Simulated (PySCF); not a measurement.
Gas-phase reaction: 2 CH₃Cl = 2 HCl + C₂H₄

Computed with PySCF (xtb for GFN2) and rigid-rotor harmonic-oscillator thermochemistry at 1 bar. Table values come from the NASA 1993 polynomials. † marks an energy on the PBE0/def2-TZVP geometry and frequencies; other levels use their own. MP2 and CCSD(T) freeze the core. 6-31G* has spherical d functions here. All species are closed-shell singlets. B3LYP is the form with VWN-RPA correlation. MP2 isn't extrapolated to the basis-set limit. CCSD(T) isn't extrapolated to the basis-set limit.

```
level               ΔH°(298 K), kJ
------------------  --------------
table                         31.8
B3LYP/6-31G*                  77.7
CCSD(T)/def2-SVP†                ?
GFN2-xTB                         ?
HF/6-31G*                     65.6
HF/def2-TZVP†                 26.6
MP2/def2-SVP†                    ?
PBE0/def2-TZVP                   ?
LDA/def2-TZVP†                72.0
ωB97M-V/def2-TZVP†            43.3
```

**Question.** Complete the blanks.

**Answer.** 
- CCSD(T)/def2-SVP†, ΔH°(298 K), kJ: 14.6
- GFN2-xTB, ΔH°(298 K), kJ: 91.3
- MP2/def2-SVP†, ΔH°(298 K), kJ: 23.9
- PBE0/def2-TZVP, ΔH°(298 K), kJ: 54.6
